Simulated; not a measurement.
Two G0W0 runs on MgI2/MgI2 (1T bilayer).

The cell holds 6 atoms: 2 Mg and 4 I. Cell: a = 4.129 Å, b = 4.129 Å, c = 43.600 Å, α = 90.0°, β = 90.0°, γ = 120.0°. Regions: layer 1 (MgI2), 3 atoms (1 Mg and 2 I); layer 2 (MgI2), 3 atoms (1 Mg and 2 I). Vacuum lies along c.

```xyz
6
Lattice="4.1288 0.0000 0.0000 -2.0644 3.5756 0.0000 0.0000 0.0000 43.6000" Properties=species:S:1:pos:R:3
Mg    0.0000    0.0000   18.3776
I     0.0000    2.3837   20.0541
I     2.0644    1.1919   16.6974
Mg    0.0000    2.3837   25.2227
I     0.0000    0.0000   26.9026
I     2.0644    1.1919   23.5458
```

The structure was relaxed with PBE-D3(BJ). The runs that relaxed it are not among those shown. Spin-orbit coupling is left out unless a run names it. PAW set soft_2, made with PBE.

The first (start PBE, 3×3×1 mesh, 949 empty bands, screening to 75 eV; 4 threads of Arm Neoverse V1, shared host) gave, on its mesh: starting gap 3.94 eV, G0W0 gap 5.70 eV, mean of 1 + 4πα/V (set by the cell height) 1.96, 11 min.

Q: The second changes empty bands from 949 to 383 and screening cutoff (eV) from 75.0 to 41. What does it give?

It gave: starting gap 3.94 eV, G0W0 gap 5.51 eV, mean of 1 + 4πα/V (set by the cell height) 1.97, 1.8 min. The G0W0 gap moves by −0.19 eV, +0.00 eV from the start and −0.19 eV from the correction. Σc changes by +0.34 eV at the valence top and +0.15 eV at the conduction bottom, and Σx − Vxc between them by +0.00 eV.

Limits: not at the basis limit; coarse mesh for a sheet; no spin-orbit coupling.

[Paths, hosts, dates, memory and timing lines, banners, echoed tables and standing remarks are left out of the program output.]

[Logs are printed without paths, hosts, clocks, repeated set-up lines and the standing remarks that a program may print on its own settings, such as how far it seeks lower states.]

[Runs of the session that timed out or met a known fault of the program may be left out.]

[Cells called generated may have been cut or substituted from an entry of the Crystallography Open Database or the Materials Project.]

[Hosts, paths, dates, database ids (printed as entryN), source tags and the programs' standing remarks are cut or masked in the printed files.]
